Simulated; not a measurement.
Rows from a G0W0 calculation on Cs3Sr2PbBr9 (perovskite [001] superlattice) (P4/mmm) (G0W0 on PBEsol, plane waves, PAW; 2×2×2 mesh, 1072 empty bands, screening to 84 eV), in eV. Spin-orbit coupling is left out.

The structure was built from a prototype and need not be the compound's stable phase.

| row | k | band | start | Σx | Σc at the solution | Vxc |
| --- | --- | --- | --- | --- | --- | --- |
| A | (-0.500, -0.500, -0.500) | v1 | 3.078 | -19.669 | 1.527 | -17.460 |
| B | (-0.500, -0.500, -0.500) | v3 | 1.859 | -19.524 | 2.612 | -15.753 |
| C | (-0.500, -0.500, -0.500) | v2 | 1.902 | -19.531 | 2.737 | -15.754 |
| D | (-0.500, -0.500, -0.500) | c3 | 6.125 | -8.296 | -3.314 | -12.316 |
| E | (-0.500, -0.500, -0.500) | c4 | 7.837 | -3.392 | -3.415 | -7.332 |
| F | (-0.500, -0.500, -0.500) | c1 | 5.148 | -8.132 | -3.415 | -12.280 |

Work out each quasiparticle level and how far it moved.

The quasiparticle equation reads E = start + Σx + Σc(E) − Vxc.

| row | E (eV) | shift (eV) |
| --- | --- | --- |
| A | 2.396 | −0.682 |
| B | 0.700 | −1.159 |
| C | 0.862 | −1.040 |
| D | 6.831 | +0.706 |
| E | 8.361 | +0.524 |
| F | 5.881 | +0.733 |

The gap over the computed points goes from 2.07 eV to 3.49 eV.

Limits: not at the basis limit; no spin-orbit coupling; coarse k mesh.

Measured cost: 17 min on 4 threads of Arm Neoverse V2, shared host (G0W0, PBEsol, Cs3Sr2PbBr9, 15 atoms, k-mesh 2×2×2, cutoff 420 eV, 1072 empty bands, screening cutoff 84 eV, contour deformation).

[Runs of the session that timed out or met a known fault of the program may be left out.]

[Cells called generated may have been cut or substituted from an entry of the Crystallography Open Database or the Materials Project.]

[Hosts, paths, dates, database ids (printed as entryN), source tags and the programs' standing remarks are cut or masked in the printed files.]
